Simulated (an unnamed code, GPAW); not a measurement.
# C/Ni(100): simulated STM images

Aim: Tersoff-Hamann images of C/Ni(100) at several biases.

Program: GPAW 26.7.0 and the unnamed code. Level of theory: unnamed-code plane waves; slab in vacuum with a dipole correction, relaxation, in the first sound run; inputs show where later runs differ. Results are calculated unless marked as measured.

### Step 1. The starting structure

The cell holds 5 atoms: 4 Ni and 1 C. Its edges and angles: a = 2.489 Å, b = 2.489 Å, c = 22.230 Å, α = 90.0°, β = 90.0°, γ = 90.0°. Vacuum lies along c.

### Step 2. Relaxing the atoms

Forces are removed first; all later runs use this geometry. The lowest 2 atoms are held at bulk positions and keep their forces.

input.yaml

```yaml
crystal:
  lattice:
    - [2.4890158698, 0.0, 0.0]
    - [0.0, 2.4890158698, 0.0]
    - [0.0, 0.0, 22.229947367]
  atoms:
    - { symbol: Ni, position: [0.5, 0.5, 0.3598748961], spin: 0.7 }
    - { symbol: Ni, position: [0.0, 0.0, 0.4390473733], spin: 0.7 }
    - { symbol: Ni, position: [0.5, 0.5, 0.5182198504], spin: 0.7 }
    - { symbol: Ni, position: [0.0, 0.0, 0.5973923276], spin: 0.7 }
    - { symbol: C, position: [0.5, 0.5, 0.6401251039] }
magnetization:
  spin_polarized: true
kpoints:
  mp_grid: { grid: [13, 13, 1] }
hamiltonian:
  xc: pbe
scf:
  occupations: { method: fermi_dirac, width: 0.1 }
efield:
  axis: 3
  dipole_correction: true
  ramp_width: 0.05
relax:
  f_tol: 0.02
  max_steps: 60
  constraints: [{ sites: [0, 1] }]
output:
  write_potential: true
  write_density: true
  volumetric_format: npy
```

Run with:

```
$ dft run input.yaml --threads 4 --pin off --max-ram 8192MiB --backend cpu --events-out ev --progress --plain --runs-dir out
```

Numbers of over 12 decimals in the logs are rounded to 6 here.

The program printed:

```text
Engine: dft, aarch64-unknown-linux-gnu
Pseudopotentials: kind: paw
Pseudopotential: Ni, paw, valence charge 18, recommended cutoff 420 eV (normal), Ni.paw
Pseudopotential: C, paw, valence charge 4, recommended cutoff 420 eV (normal), C.paw
Functional definition: PBE
  parameter kappa = 0.804
  parameter beta = 0.066725
  exchange = pbe_x(kappa = kappa, mu = beta*pi^2/3)
  correlation = pbe_c(beta = beta)
Crystal: 5 atoms, lattice volume = 137.719 Å³
Basis set: ecut = 420 eV, 2675 PW (Γ), exchange–correlation on 36×36×300 points (8 copies of the dense FFT grid, shifted against one another)
Bands: 48, of which v1, the nominal top of the filled ones, is band 38 counted from 1 (37 counted from 0)
Symmetry: 8 space group operations
k-points: 28 of 169
Non-local potential: Ni, projectors of the file, l = 0: 3, l = 1: 2, l = 2: 3, l = 3: 1
Non-local potential: C, projectors of the file, l = 0: 2, l = 1: 2, l = 2: 1
PAW form: soft (Blöchl's): semilocal exchange-correlation on the pseudo side does not see the compensation charge
PAW one-centre angular grid: Ni, 590 points (default); XC on 64 Gauss nodes
PAW one-centre angular grid: C, 110 points (default); XC on 64 Gauss nodes
Initial density: superposition of atomic densities (neutral atoms: chi_scale 0, normalization atom)
Starting moments: Σ|m| = 2.8 μB on 4 of 5 sites
Initial wavefunctions: pseudopotential atomic-orbital guess
Functional: x = pbe(κ = 0.804, μ = 0.219515), c = pbe(β = 0.066725)
SCF iter   1: F=—  HF=-23602.867693 eV  |F-HF|=—  |Δ(HF+E_count)|=         —  Δρ=3.82e-2 (↑3.36e-2 ↓3.82e-2)  dr2=8.66e0  dr2_m=2.03e-1  M=2.813 μB ∫|m|=2.953 μB  β_m=1.00  ethr=3.10e-3  p=-0.000 e·Å  D=-1.40e-6 V/Å  ΔV_dip=0.00 eV  dr2_dipole=2.14e0  V_vac-E_F(+/−)=7.34/7.34 eV  ⟨swp⟩=10.6  Hψ=13765  notcnv=0  defer=32
Mixer restart at iter 1: flushing history
efield: sawtooth ramp at fractional position 0.9750 (placed from the atoms, in the widest stretch of the axis that holds none; the zero of the levels goes with the place), width 0.0500; the density the first Hamiltonian is built on has a dipole p = -0.000 e·Å; the dipole correction subtracts the counter field D = -1.40e-6 V/Å, which shifts the + side's vacuum level by +0.00 eV against the − side's; the planar-averaged density in the ramp window peaks in size at 2.5e-5 e/Å³
preconditioner: auto → LDOS  [metal: Δε(μ)=0.002 eV  Ē_g=7.542 eV  σ=0.100 eV  W_gap=0.01  n_scr=16 (ndim 8)  ℏωp=21.0 eV  f_vac=0.583  D(μ)=8.23/eV (n_scr^D=82)]
spin=Collinear: LDOS preconditioning applied to the charge; magnetization (m = ρ↑ − ρ↓) channel mixes plain (no charge-response kernel on spin).
SCF iter   2: F=—  HF=-23602.935755 eV  |F-HF|=—  |Δ(HF+E_count)|=   6.81e-2  Δρ=1.91e-2 (↑1.91e-2 ↓1.49e-2)  dr2=3.47e0  dr2_m=1.92e-2  M=2.671 μB ∫|m|=2.923 μB  β_m=0.33  ethr=3.10e-3  p=-0.018 e·Å  D=-2.39e-2 V/Å  ΔV_dip=0.53 eV  dr2_dipole=1.13e0  V_vac-E_F(+/−)=6.95/6.42 eV  ⟨swp⟩=3.0  Hψ=4608  notcnv=0  defer=87
density mixer auto → msr1: a metal under ldos (density of states about μ 3.50 of a free-electron gas's, 16 screened modes)
SCF iter   3: F=—  HF=-23604.479474 eV  |F-HF|=—  |Δ(HF+E_count)|=    1.54e0  Δρ=1.32e-2 (↑1.32e-2 ↓8.86e-3)  dr2=1.34e0  dr2_m=5.05e-2  M=2.542 μB ∫|m|=2.848 μB  β_m=0.39  ethr=3.10e-3  p=-0.032 e·Å  D=-4.24e-2 V/Å  ΔV_dip=0.94 eV  dr2_dipole=4.16e-1  V_vac-E_F(+/−)=6.70/5.76 eV  ⟨swp⟩=2.6  Hψ=3316  notcnv=0  defer=89
SCF iter   4: F=—  HF=-23605.516107 eV  |F-HF|=—  |Δ(HF+E_count)|=    1.04e0  Δρ=9.66e-3 (↑8.83e-3 ↓9.66e-3)  dr2=2.24e-1  dr2_m=9.09e-2  M=2.321 μB ∫|m|=2.668 μB  β_m=0.42  ethr=1.77e-3  p=-0.043 e·Å  D=-5.71e-2 V/Å  ΔV_dip=1.27 eV  dr2_dipole=6.09e-2  V_vac-E_F(+/−)=6.48/5.21 eV  ⟨swp⟩=2.4  Hψ=3553  notcnv=0  defer=96
SCF iter   5: F=—  HF=-23605.829787 eV  |F-HF|=—  |Δ(HF+E_count)|=         —  Δρ=1.74e-2 (↑1.08e-2 ↓1.74e-2)  dr2=1.19e-1  dr2_m=2.40e-1  M=1.835 μB ∫|m|=2.158 μB  β_m=0.69  ethr=2.94e-4  p=-0.049 e·Å  D=-6.42e-2 V/Å  ΔV_dip=1.43 eV  dr2_dipole=2.41e-2  V_vac-E_F(+/−)=6.38/4.95 eV  ⟨swp⟩=2.1  Hψ=4243  notcnv=0  defer=101
SCF iter   6: F=—  HF=-23605.819094 eV  |F-HF|=—  |Δ(HF+E_count)|=   1.07e-2  Δρ=6.92e-3 (↑4.28e-3 ↓6.92e-3)  dr2=3.15e-2  dr2_m=3.04e-2  M=1.785 μB ∫|m|=2.055 μB  β_m=0.85  ethr=1.57e-4  p=-0.044 e·Å  D=-5.83e-2 V/Å  ΔV_dip=1.30 eV  dr2_dipole=4.63e-5  V_vac-E_F(+/−)=6.31/5.02 eV  ⟨swp⟩=2.4  Hψ=4278  notcnv=0  defer=102
SCF iter   7: F=—  HF=-23605.855739 eV  |F-HF|=—  |Δ(HF+E_count)|=   3.66e-2  Δρ=6.36e-3 (↑5.63e-3 ↓6.36e-3)  dr2=1.45e-1  dr2_m=1.11e-3  M=1.731 μB ∫|m|=2.000 μB  β_m=0.60  ethr=4.15e-5  p=-0.048 e·Å  D=-6.28e-2 V/Å  ΔV_dip=1.40 eV  dr2_dipole=1.21e-2  V_vac-E_F(+/−)=6.27/4.88 eV  ⟨swp⟩=3.0  Hψ=5875  notcnv=0  defer=99
SCF iter   8: F=—  HF=-23605.818062 eV  |F-HF|=—  |Δ(HF+E_count)|=   3.77e-2  Δρ=9.43e-4 (↑9.43e-4 ↓8.01e-4)  dr2=1.78e-3  dr2_m=2.29e-4  M=1.740 μB ∫|m|=2.002 μB  β_m=0.60  ethr=4.15e-5  p=-0.046 e·Å  D=-5.98e-2 V/Å  ΔV_dip=1.33 eV  dr2_dipole=7.88e-6  V_vac-E_F(+/−)=6.26/4.93 eV  ⟨swp⟩=2.8  Hψ=5636  notcnv=0  defer=99
SCF iter   9: F=—  HF=-23605.817912 eV  |F-HF|=—  |Δ(HF+E_count)|=   1.50e-4  Δρ=4.22e-4 (↑1.90e-4 ↓4.22e-4)  dr2=5.09e-4  dr2_m=8.56e-5  M=1.740 μB ∫|m|=2.006 μB  β_m=0.73  ethr=2.35e-6  p=-0.046 e·Å  D=-6.03e-2 V/Å  ΔV_dip=1.34 eV  dr2_dipole=2.12e-4  V_vac-E_F(+/−)=6.25/4.91 eV  ⟨swp⟩=3.3  Hψ=5819  notcnv=0  defer=99
SCF iter  10: F=—  HF=-23605.817994 eV  |F-HF|=—  |Δ(HF+E_count)|=   8.16e-5  Δρ=2.39e-4 (↑1.29e-4 ↓2.39e-4)  dr2=6.42e-5  dr2_m=2.34e-5  M=1.733 μB ∫|m|=2.001 μB  β_m=0.87  ethr=6.69e-7  p=-0.046 e·Å  D=-6.09e-2 V/Å  ΔV_dip=1.35 eV  dr2_dipole=1.09e-6  V_vac-E_F(+/−)=6.25/4.90 eV  ⟨swp⟩=1.4  Hψ=2973  notcnv=0  defer=99
SCF iter  11: F=—  HF=-23605.818003 eV  |F-HF|=—  |Δ(HF+E_count)|=   8.91e-6  Δρ=1.20e-4 (↑7.94e-5 ↓1.20e-4)  dr2=3.66e-5  dr2_m=5.87e-6  M=1.733 μB ∫|m|=2.002 μB  β_m=0.80  ethr=8.45e-8  p=-0.046 e·Å  D=-6.09e-2 V/Å  ΔV_dip=1.35 eV  dr2_dipole=5.94e-6  V_vac-E_F(+/−)=6.25/4.90 eV  ⟨swp⟩=2.2  Hψ=4445  notcnv=0  defer=99
SCF iter  12: F=—  HF=-23605.818006 eV  |F-HF|=—  |Δ(HF+E_count)|=   2.93e-6  Δρ=8.09e-5 (↑8.09e-5 ↓5.64e-5)  dr2=1.37e-5  dr2_m=2.68e-6  M=1.730 μB ∫|m|=2.002 μB  β_m=0.74  ethr=4.81e-8  p=-0.047 e·Å  D=-6.11e-2 V/Å  ΔV_dip=1.36 eV  dr2_dipole=1.23e-6  V_vac-E_F(+/−)=6.25/4.89 eV  ⟨swp⟩=2.0  Hψ=3819  notcnv=0  defer=99
[...]
preconditioner: auto → LDOS  [metal: Δε(μ)=0.007 eV  Ē_g=7.895 eV  σ=0.100 eV  W_gap=0.02  n_scr=12 (ndim 8)  ℏωp=21.0 eV  f_vac=0.606  D(μ)=6.77/eV (n_scr^D=64)]
spin=Collinear: LDOS preconditioning applied to the charge; magnetization (m = ρ↑ − ρ↓) channel mixes plain (no charge-response kernel on spin).
SCF iter   2: F=—  HF=-23606.190525 eV  |F-HF|=—  |Δ(HF+E_count)|=   8.68e-5  Δρ=2.23e-4 (↑2.20e-4 ↓2.23e-4)  dr2=1.47e-4  dr2_m=2.25e-6  M=1.818 μB ∫|m|=2.083 μB  β_m=0.34  ethr=6.90e-7  p=-0.005 e·Å  D=-6.25e-3 V/Å  ΔV_dip=0.14 eV  dr2_dipole=2.87e-5  V_vac-E_F(+/−)=5.09/4.95 eV  ⟨swp⟩=2.0  Hψ=3991  notcnv=0  defer=98
density mixer auto → msr1: a metal under ldos (density of states about μ 3.08 of a free-electron gas's, 16 screened modes)
SCF iter   3: F=—  HF=-23606.190514 eV  |F-HF|=—  |Δ(HF+E_count)|=   1.13e-5  Δρ=1.41e-4 (↑1.16e-4 ↓1.41e-4)  dr2=7.26e-5  dr2_m=4.10e-6  M=1.818 μB ∫|m|=2.082 μB  β_m=0.51  ethr=1.94e-7  p=-0.005 e·Å  D=-6.07e-3 V/Å  ΔV_dip=0.13 eV  dr2_dipole=1.94e-5  V_vac-E_F(+/−)=5.09/4.95 eV  ⟨swp⟩=1.9  Hψ=3364  notcnv=0  defer=98
SCF iter   4: F=—  HF=-23606.190525 eV  |F-HF|=—  |Δ(HF+E_count)|=   1.08e-5  Δρ=5.82e-5 (↑3.31e-5 ↓5.82e-5)  dr2=4.51e-6  dr2_m=1.68e-6  M=1.818 μB ∫|m|=2.083 μB  β_m=0.51  ethr=9.55e-8  p=-0.005 e·Å  D=-5.91e-3 V/Å  ΔV_dip=0.13 eV  dr2_dipole=1.63e-7  V_vac-E_F(+/−)=5.09/4.95 eV  ⟨swp⟩=1.7  Hψ=3378  notcnv=0  defer=98
SCF iter   5: F=—  HF=-23606.190529 eV  |F-HF|=—  |Δ(HF+E_count)|=   4.25e-6  Δρ=2.91e-5 (↑2.59e-5 ↓2.91e-5)  dr2=2.47e-6  dr2_m=6.94e-7  M=1.818 μB ∫|m|=2.083 μB  β_m=0.71  ethr=5.93e-9  p=-0.004 e·Å  D=-5.88e-3 V/Å  ΔV_dip=0.13 eV  dr2_dipole=7.26e-7  V_vac-E_F(+/−)=5.09/4.95 eV  ⟨swp⟩=2.4  Hψ=4933  notcnv=0  defer=98
SCF iter   6: F=—  HF=-23606.190532 eV  |F-HF|=—  |Δ(HF+E_count)|=   3.26e-6  Δρ=2.72e-5 (↑2.72e-5 ↓2.01e-5)  dr2=1.55e-6  dr2_m=1.42e-7  M=1.818 μB ∫|m|=2.082 μB  β_m=0.62  ethr=3.25e-9  p=-0.004 e·Å  D=-5.88e-3 V/Å  ΔV_dip=0.13 eV  dr2_dipole=3.17e-8  V_vac-E_F(+/−)=5.09/4.95 eV  ⟨swp⟩=2.5  Hψ=4698  notcnv=0  defer=98
SCF iter   7: F=—  HF=-23606.190532 eV  |F-HF|=—  |Δ(HF+E_count)|=   1.33e-8  Δρ=1.20e-5 (↑5.38e-6 ↓1.20e-5)  dr2=1.68e-7  dr2_m=7.92e-8  M=1.818 μB ∫|m|=2.082 μB  β_m=0.71  ethr=2.04e-9  p=-0.004 e·Å  D=-5.87e-3 V/Å  ΔV_dip=0.13 eV  dr2_dipole=4.34e-11  V_vac-E_F(+/−)=5.09/4.95 eV  ⟨swp⟩=2.7  Hψ=4718  notcnv=0  defer=98
SCF iter   8: F=—  HF=-23606.190532 eV  |F-HF|=—  |Δ(HF+E_count)|=   1.34e-7  Δρ=1.07e-5 (↑1.07e-5 ↓4.43e-6)  dr2=2.18e-7  dr2_m=2.36e-8  M=1.818 μB ∫|m|=2.082 μB  β_m=0.60  ethr=2.21e-10  p=-0.004 e·Å  D=-5.87e-3 V/Å  ΔV_dip=0.13 eV  dr2_dipole=1.78e-8  V_vac-E_F(+/−)=5.09/4.96 eV  ⟨swp⟩=2.7  Hψ=5175  notcnv=0  defer=98
SCF iter   9: F=—  HF=-23606.190532 eV  |F-HF|=—  |Δ(HF+E_count)|=   7.89e-8  Δρ=3.01e-6 (↑2.95e-6 ↓3.01e-6)  dr2=1.95e-8  dr2_m=3.99e-9  M=1.818 μB ∫|m|=2.082 μB  β_m=0.63  ethr=2.21e-10  p=-0.004 e·Å  D=-5.86e-3 V/Å  ΔV_dip=0.13 eV  dr2_dipole=3.99e-10  V_vac-E_F(+/−)=5.09/4.96 eV  ⟨swp⟩=2.1  Hψ=4292  notcnv=0  defer=98
SCF iter  10: F=—  HF=-23606.190532 eV  |F-HF|=—  |Δ(HF+E_count)|=   8.36e-8  Δρ=6.66e-6 (↑1.97e-6 ↓6.66e-6)  dr2=1.22e-7  dr2_m=8.80e-9  M=1.818 μB ∫|m|=2.082 μB  β_m=0.52  ethr=2.57e-11  p=-0.004 e·Å  D=-5.86e-3 V/Å  ΔV_dip=0.13 eV  dr2_dipole=1.19e-8  V_vac-E_F(+/−)=5.09/4.96 eV  ⟨swp⟩=2.8  Hψ=4907  notcnv=0  defer=98
SCF iter  11: F=-23606.190532 eV  HF=-23606.190532 eV  |F-HF|=3.49e-9  |Δ(HF+E_count)|=   4.47e-9  Δρ=1.81e-6 (↑6.07e-7 ↓1.81e-6)  dr2=8.47e-9  dr2_m=1.17e-9  M=1.818 μB ∫|m|=2.082 μB  ethr=2.57e-11  p=-0.004 e·Å  D=-5.87e-3 V/Å  ΔV_dip=0.13 eV  dr2_dipole=1.40e-9  V_vac-E_F(+/−)=5.09/4.96 eV  ⟨swp⟩=7.4  Hψ=18037  notcnv=0
SCF 7 converged in 11 iterations: F = -23606.190532 eV  dr2 = 8.47e-9
relax step   7: F+E_penalty+E_count = -23606.19053233 eV  Δ(F+E_penalty+E_count) = -1.054e-4 eV  max|allowed force component| = 2.721e-3 eV/Å  Δτ_max = 0.0050 Å  (11 SCF iters, accepted)
NSCF: frozen V_eff on 28 k-points
the band table was solved once a step of the walk had ended and its energy, with any forces and stress, was formed, with the checks that follow a solve (15131 applications of the Hamiltonian). They found nothing against the state; the energy, forces and stress were not computed again (output.eigenvalues in the input reference)
WARN: The output density's exchange-correlation potential varies sharply where the density is thin. Do not read a vacuum level from v_tot or v_xc, or from such a field of the output density. On a cell that repeats whose density bears no net charge and no dipole along the vacuum's axis use v_es (v_loc + v_h of the components); under efield.dipole_correction with no amplitude use v_es + v_field, which holds any externa [...]
SCF converged after 11 iterations
Magnetization: 1.8176 μB (38.9088 up, 37.0912 down)
Absolute magnetization: 2.0843 μB (∫|ρ↑−ρ↓|, with the PAW one-centre terms)
Spin contamination: 0.0740 ħ² per cell (⟨S²⟩ above its minimum at these occupations)
Per-site moments (μB) at R_I (Å): [(0.786653, 1.026719), (0.655550, 1.026719), (0.456700, 0.938774), (0.028440, 0.746656), (-0.00614427, 0.746656)]
Free energy (F): -23606.190532 eV
Harris-Foulkes:  -23606.190532 eV  (|F-HF|=3.49e-9)
Internal energy: -23605.970352 eV  (E = F + TS)
E sigma→0 (E₀):  -23606.080442 eV
Entropy (-TS):   -0.220180 eV (-44.036 meV/atom)
Fermi energy:    3.146523 eV
Dipole field:    D = -0.005804 V/Å  (p = -0.004418 e·Å, saw-weighted, corrected)
Work function:   Φ+ = 5.0849 eV   Φ− = 4.9558 eV
Levels:          The Fermi level and band energies are counted from a zero that moves with the ramp; work functions are not
--- Per-component energies (eV) ---
  E_band       = -2258.273918
  E_kinetic    = 1218.820229
  E_local      = -155771.157580  (includes V_loc(G=0)·N_el)
  E_nonlocal   = 2571.895843
  E_hartree    = 76162.620081
  E_xc         = -387.075396
  E_vxc        = -496.654686  (∫ρ·V_xc dr)
  E_paw        = -6617.484324  (= ΣΔE_a)
  E_vpaw       = -2106.303954  (= ΣTr[D̂ρ^β])
  E_aug_tail   = 0.001971  (compensation charges beyond the density's cutoff)
  E_efield     = 0.000013  (sawtooth field / dipole correction)
  E_vefield    = -0.123848  (∫n·V_field dr)
  E_ewald      = 59216.408811
  E_smearing   = -0.220180  (= −TS)
  E_closure    = -0.000000  (closes the sum)
  Σ components = -23606.190532   (vs F -23606.190532, Δ=0.00e0)
--- Forces (eV/Å), atoms counted from 1 ---
  atom   1  Ni    -0.00000000     0.00000000     0.31563095
  atom   2  Ni     0.00000000     0.00000000    -0.31503471
  atom   3  Ni    -0.00000000     0.00000000    -0.00162307
  atom   4  Ni    -0.00000000     0.00000000     0.00272123
  atom   5  C     -0.00000000     0.00000000    -0.00172929
  max |Σ_I F_I| component: 3.49e-5 eV/Å
--- Band table (eV; the first three rows and the last of 56) ---
  k-point 0 ↑: bands = [... 34 lower, 1.8358, 2.0654, 2.4491, 2.4911, 2.4911, 2.6298, 3.9993, 4.8485, ... 6 higher]
  k-point 1 ↑: bands = [... 34 lower, 2.0524, 2.0985, 2.3503, 2.3580, 2.5325, 2.6124, 4.2670, 4.6898, ... 6 higher]
  k-point 2 ↑: bands = [... 34 lower, 1.8855, 2.1231, 2.2353, 2.4675, 2.5769, 2.6229, 4.1021, 5.0663, ... 6 higher]
  k-point 27 ↓: bands = [... 34 lower, 3.1351, 3.2169, 3.4663, 3.5485, 3.7687, 6.2534, 6.7760, 7.4004, ... 6 higher]
--- Relaxed structure (7 steps of the walk, 7 accepted, 0 SCFs on fresh bases) ---
  F+E_penalty+E_count = -23606.19053233 eV   max|allowed force component| = 2.721e-3 eV/Å
  atoms:
    - { symbol: Ni, position: [0.5, 0.5, 0.3598748961] }
    - { symbol: Ni, position: [0.0, 0.0, 0.4390473733] }
    - { symbol: Ni, position: [0.5, 0.5, 0.518737] }
    - { symbol: Ni, position: [0, 0.0, 0.602093] }
    - { symbol: C, position: [0.5, 0.5, 0.621113] }
```

Run time: 1.7 min. Hardware: 4 threads of Arm Neoverse V1, shared host; peak memory 0.62 GiB.

The steps of the relaxation:

```csv
step,energy less that of the first step (eV),largest force component (eV/Å)
1,0.0000,1.9089
2,-0.0854,1.5333
3,-0.3298,0.4846
4,-0.3588,0.2622
5,-0.3717,0.0421
6,-0.3724,0.0238
7,-0.3725,0.0027
```

The run keeps the 8 symmetry operations that it works with, so distortions that break them were not tested.

The atoms that moved most (Å):

```csv
atom,dx,dy,dz,length
C5,0.000,0.000,-0.423,0.423
Ni4,0.000,0.000,0.104,0.104
Ni3,0.000,0.000,0.011,0.011
```

The relaxed structure:

```
Ni C
1.0
     2.48902    0.00000    0.00000
     0.00000    2.48902    0.00000
     0.00000    0.00000   22.22995
Ni C
4 1
Direct
  0.50000 0.50000 0.35987
  0.00000 0.00000 0.43905
  0.50000 0.50000 0.51874
  0.00000 0.00000 0.60209
  0.50000 0.50000 0.62111
```

Numbers from this step:

```yaml
free_energy: -23606.1905 eV
smearing_term_ts: 0.2202 eV
magnetization: 1.818 μB
absolute_magnetization: 2.084 μB
site_moments: 0.7867, 0.6556, 0.4567, 0.02844, -0.006144 μB
symmetry_operations: 8
upper_work_function: 5.085 eV
lower_work_function: 4.956 eV
dipole_along_the_normal: -0.004418 e·Å
dipole_field: -0.005804 V/Å
vacuum_level_above: 8.231 eV
vacuum_level_below: 8.102 eV
```

The electrostatic potential energy of an electron (with the applied field's), less the Fermi level, planar mean by z:

```csv
z (Å),"electrostatic potential energy of an electron (with the applied field's), less the Fermi level, planar mean (eV)"
0.0,5.02
0.5,4.96
1.0,4.96
1.5,4.96
2.0,4.96
2.5,4.96
3.0,4.95
3.5,4.95
4.0,4.95
4.5,4.95
5.0,4.94
5.5,4.89
6.0,4.71
6.5,4.09
7.0,1.78
7.5,-8.52
8.0,-17.3
8.5,-8.95
9.0,-3.48
9.5,-14.8
10.0,-15.1
10.5,-3.64
11.0,-8.18
11.5,-17.1
12.0,-10.1
12.5,-2.62
13.0,-14.6
13.5,-27.5
14.0,-17.4
14.5,-0.0397
15.0,4.07
15.5,4.88
16.0,5.04
16.5,5.08
17.0,5.08
17.5,5.09
18.0,5.09
18.5,5.09
19.0,5.09
19.5,5.09
20.0,5.09
20.5,5.09
21.0,5.09
21.5,5.09
22.0,5.05
```

The valence density, planar mean (density) oscillates, so the rows of the table below give means over windows of 1.78 Å about each position, cut where the curve ends. Its maxima inside the range that stand out by 2 % of the span (Å: e/Å³): 8.0: 3.96, 9.8: 3.96, 11.6: 3.95, 13.3: 4.18. Its minima: 8.9: 0.365, 10.7: 0.358, 12.4: 0.330.

The valence density, planar mean by z; means over each step:

```csv
z (Å),density (e/Å³),rho spin (e/Å³)
2.67,0,-6.4e-7
4.45,3.5e-4,-3.4e-5
6.23,0.0345,-2.9e-4
8.01,1.60,0.0682
9.79,1.63,0.0564
11.57,1.63,0.0391
13.35,1.88,0.00234
15.13,0.108,-9.5e-4
16.91,3.9e-4,-3.5e-6
```

Site moment by atom:

```csv
atom,site moment (μB)
Ni1,0.787
Ni2,0.656
Ni3,0.457
Ni4,0.028
C5,-0.006
```

The relaxation lowered the energy of the cell by 0.373 eV.

(Part 1 of 3 ends here.)

[Logs are printed without paths, hosts, clocks, repeated set-up lines and the standing remarks that a program may print on its own settings, such as how far it seeks lower states.]

[Hosts, paths, dates, database ids (printed as entryN), source tags and the programs' standing remarks are cut or masked in the printed files.]
